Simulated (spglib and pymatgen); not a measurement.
Space group Cmcm (No. 63); a = 4.497 Å, b = 17.375 Å, c = 11.786 Å, α = β = γ = 90.00°

```
atom  site  symmetry       x       y       z
----  ----  --------  ------  ------  ------
Cs      4c       m2m  0.0000  0.2492  0.2500
Lu      4a     2/m..  0.0000  0.0000  0.0000
Cd      4c       m2m  0.0000  0.5391  0.2500
Te      8f       m..  0.0000  0.6184  0.0423
Te      4c       m2m  0.0000  0.0638  0.7500
```

Q: List all atoms of the conventional cell.

A: 24 atoms, in fractional coordinates:

| atom | x | y | z |
|---|---|---|---|
| Cs | 0.0000 | 0.2492 | 0.2500 |
| Cs | 0.0000 | 0.7508 | 0.7500 |
| Cs | 0.5000 | 0.2508 | 0.7500 |
| Cs | 0.5000 | 0.7492 | 0.2500 |
| Lu | 0.0000 | 0.0000 | 0.0000 |
| Lu | 0.0000 | 0.0000 | 0.5000 |
| Lu | 0.5000 | 0.5000 | 0.0000 |
| Lu | 0.5000 | 0.5000 | 0.5000 |
| Cd | 0.0000 | 0.4609 | 0.7500 |
| Cd | 0.0000 | 0.5391 | 0.2500 |
| Cd | 0.5000 | 0.0391 | 0.2500 |
| Cd | 0.5000 | 0.9609 | 0.7500 |
| Te | 0.0000 | 0.3816 | 0.5423 |
| Te | 0.0000 | 0.3816 | 0.9577 |
| Te | 0.0000 | 0.6184 | 0.0423 |
| Te | 0.0000 | 0.6184 | 0.4577 |
| Te | 0.5000 | 0.1184 | 0.0423 |
| Te | 0.5000 | 0.1184 | 0.4577 |
| Te | 0.5000 | 0.8816 | 0.5423 |
| Te | 0.5000 | 0.8816 | 0.9577 |
| Te | 0.0000 | 0.0638 | 0.7500 |
| Te | 0.0000 | 0.9362 | 0.2500 |
| Te | 0.5000 | 0.4362 | 0.2500 |
| Te | 0.5000 | 0.5638 | 0.7500 |

Structure: Materials Project mp-12492, relaxed with DFT. By spglib and pymatgen, symprec 0.01 Å.
